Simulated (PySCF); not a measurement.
Gas-phase reaction: 3 SiH2 + 5 CH3Cl = 2 (CH3)2SiH2 + CH3SiCl3 + 2 HCl

Computed with PySCF and rigid-rotor harmonic-oscillator thermochemistry at 1 bar. † marks an energy on the PBE0/def2-TZVP geometry and frequencies; other levels use their own. MP2 freezes the core. 6-31G* has spherical d functions here. All species are closed-shell singlets. B3LYP is the form with VWN-RPA correlation. MP2 isn't extrapolated to the basis-set limit.

B3LYP/6-31G* gives ΔH°(298 K) = -1155 kJ.

Question: What do ωB97X-V/def2-TZVP†, BLYP/def2-TZVP†, MP2/def2-TZVPP† give?

Answer: ωB97X-V/def2-TZVP†: -1336 kJ; BLYP/def2-TZVP†: -1180 kJ; MP2/def2-TZVPP†: -1389 kJ. For scale, ΔH°(298 K) is -1155 kJ at this level, -1314 kJ at ωB97M-V/def2-TZVP†, and runs from -1410 to -936 kJ over the 19 levels computed († marks an energy on the PBE0/def2-TZVP geometry).
